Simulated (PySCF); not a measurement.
Gas-phase reaction: B(OCH3)3 ⇌ B + 3 CH2OH

Computed with PySCF and rigid-rotor harmonic-oscillator thermochemistry at 1 bar. † marks an energy on the PBE0/def2-TZVP geometry and frequencies; other levels use their own. MP2 freezes the core. 6-31G* has spherical d functions here. Open shells (unrestricted): B (multiplicity 2, electronic degeneracy 6), CH2OH (multiplicity 2); the rest are closed-shell singlets. Spin-orbit splitting is ignored; it lowers the true energy and changes the entropy of B. B3LYP is the form with VWN-RPA correlation. No R ln 2 is added for the mirror-image form of CH2OH. MP2 isn't extrapolated to the basis-set limit; its ΔH°(298 K) is 1493.2 kJ in def2-SVP and 1458.2 kJ in def2-TZVPP. The harmonic model lacks anharmonicity and excited electronic states, which grow with temperature; levels with a mode under 35 cm⁻¹ are left out. Internal rotation in B(OCH3)3, CH2OH is treated as a harmonic vibration of one conformer, which makes the entropy rough.

ΔH° and ΔS° at 298 K: B3LYP/6-31G* 1472 kJ, 465 J/K; BLYP/def2-TZVP† 1346 kJ, 477 J/K; M06-2X/def2-TZVP† 1466 kJ, 477 J/K; MP2/def2-SVP† 1493 kJ, 477 J/K.

Problem. With the heat capacities included, give log10 K (1 bar) at 500, 800, 1800, 2000, 2500 K from B3LYP/6-31G*, BLYP/def2-TZVP†, M06-2X/def2-TZVP†, MP2/def2-SVP†.

Solution. 
```
T (K)  B3LYP/6-31G*  BLYP/def2-TZVP†  M06-2X/def2-TZVP†  MP2/def2-SVP†
-----  ------------  ---------------  -----------------  -------------
500          -129.4           -115.5             -128.0         -130.9
800           -71.6            -62.6              -70.5          -72.3
1800          -18.4            -14.0              -17.5          -18.3
2000          -14.2            -10.2              -13.3          -14.0
2500           -6.7             -3.3               -5.9           -6.4
```
